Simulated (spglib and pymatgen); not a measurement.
**DyCoC$_{2}$ structure problem**

Space group Amm2 (No. 38); a = 3.559 Å, b = 4.470 Å, c = 5.965 Å, α = 90.00°, β = 90.00°, γ = 90.00°

| atom | site | symmetry | x | y | z |
|---|---|---|---|---|---|
| Dy | 2a | mm2 | 0.0000 | 0.0000 | 0.9991 |
| Co | 2b | mm2 | 0.5000 | 0.5000 | 0.1148 |
| C | 4e | m.. | 0.5000 | 0.1540 | 0.3061 |

Q: Which reflections appear in the electron diffraction pattern down [110]?

A: one of each Friedel pair, out to 0.98 1/Å (kinematic intensities, thin crystal, no double diffraction; above 0.5 % of the strongest):

| hkl | g (1/Å) | d (Å) | I (%) |
|---|---|---|---|
| 002 | 0.335 | 2.982 | 33 |
| 1 -1 1 | 0.396 | 2.523 | 100 |
| 1 -1 -1 | 0.396 | 2.523 | 100 |
| 1 -1 3 | 0.618 | 1.618 | 12 |
| 1 -1 -3 | 0.618 | 1.618 | 12 |
| 004 | 0.671 | 1.491 | 10 |
| 2 -2 0 | 0.718 | 1.392 | 32 |
| 2 -2 2 | 0.793 | 1.261 | 22 |
| 2 -2 -2 | 0.793 | 1.261 | 22 |
| 1 -1 5 | 0.912 | 1.097 | 5.5 |
| 1 -1 -5 | 0.912 | 1.097 | 5.5 |
| 2 -2 4 | 0.983 | 1.018 | 1.9 |
| 2 -2 -4 | 0.983 | 1.018 | 1.9 |

The structure is the DFT-relaxed one (GGA, GGA+U or r2SCAN) of Materials Project entry mp-3847. By spglib and pymatgen, symprec 0.01 Å.
